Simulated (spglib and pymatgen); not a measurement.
Space group P6₃/mcm (No. 193); a = b = 9.4614 Å, c = 6.2788 Å, α = β = 90.00°, γ = 120.00°

```json
[
 {"atom": "Ce", "site": "6g", "symmetry": "m2m", "x": "0.3832", "y": "0.3832", "z": "0.2500"},
 {"atom": "Ti", "site": "2b", "symmetry": "-3.m", "x": "0.0000", "y": "0.0000", "z": "0.0000"},
 {"atom": "Sb", "site": "6g", "symmetry": "m2m", "x": "0.2509", "y": "0.2509", "z": "0.7500"},
 {"atom": "Sb", "site": "4d", "symmetry": "3.2", "x": "0.3333", "y": "0.6667", "z": "0.0000"}
]
```

All Sb atoms are moved by 0.15 Å along [110], the rest is kept.

**Question.** Which space group has the crystal after this change?

**Answer.** Orthorhombic, point group mm2 (order 4, from 24), Pearson symbol oS36. (No energy is implied.) Sites in one of the equivalent settings:

Space group Amm2 (No. 38); a = 6.279 Å, b = 16.388 Å, c = 9.461 Å, α = β = γ = 90.00°

```tsv
atom	site	symmetry	x	y	z
Ce	4e	m..	0.5000	0.1916	0.1916
Ce	4d	m..	0.0000	0.3084	0.3084
Ce	2b	mm2	0.5000	0.5000	0.1168
Ce	2a	mm2	0.0000	0.0000	0.3832
Ti	4c	.m.	0.2500	0.0000	0.0000
Sb	4e	m..	0.5000	0.3745	0.3904
Sb	4d	m..	0.0000	0.1255	0.1413
Sb	2b	mm2	0.5000	0.5000	0.7668
Sb	2a	mm2	0.0000	0.0000	0.7649
Sb	8f	1	0.2500	0.3333	0.0159
```

The structure is the DFT-relaxed one (GGA, GGA+U or r2SCAN) of Materials Project entry mp-1213815. By spglib and pymatgen, symprec 0.01 Å.
